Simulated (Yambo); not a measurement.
Yambo run on ScAgSe2 (space group P-3m1, No. 164). The wavefunctions are PBE (stringent potentials; Quantum ESPRESSO, PseudoDojo norm-conserving, 104 Ry, scalar-relativistic) ones on a 3×3×2 mesh (39 occupied bands); a = b = 3.8564 Å, c = 6.4554 Å, α = β = 90.00°, γ = 120.00°.

Yambo input:

```
rim_cut
gw0
dyson
el_el_corr
HF_and_locXC
ppa
em1d
RandQpts= 1000000
RandGvec= 1 Ry
EXXRLvcs= 104 Ry
VXCRLvcs= 416 Ry
Chimod= "HARTREE"
% BndsRnXp
 24 | 401 |
%
NGsBlkXp= 15 Ry
% LongDrXp
 1.0 | 1.0 | 1.0 |
%
PPAPntXp= 27.2114 eV
% GbndRnge
 1 | 220 |
%
GTermKind= "BG"
DysSolver= "n"
ExtendOut
% QPkrange
 2 | 2 | 39 | 40 |
 4 | 4 | 40 | 40 |
%
```

k points by index: 2 = A, 4 = (0, 0.333, -0.5).

Table of the .qp output:

```
#    K-point    Band    Eo [eV]    E [eV]    E-Eo [eV]    Vxc [eV]    Vnlxc [eV]    Sc|Eo [eV]    Sc|E [eV]    dSc/dw|Eo [eV]    Re(Z)    Im(Z)
#
    2    39    0.000000    -0.424151    -0.424151    -17.26848    -19.78671    1.982856    2.094078    -7.134025    0.792284    -0.001267
    2    40    1.350094    2.032775    0.682681    -16.05213    -8.908232    -6.243503    -6.461215    -8.673434    0.758287    -0.002915
    4    40    0.717785    1.143992    0.426207    -14.65729    -9.035339    -5.074806    -5.195740    -7.718373    0.779028    -0.001581
```
(The two width columns are left out.) Convergence of these settings isn't established.

Spin-orbit coupling is not included.

Geometry relaxed with PBEsol.

The structure is a Materials Project entry; no match was found in the copy of COD used, and its stability was not checked.
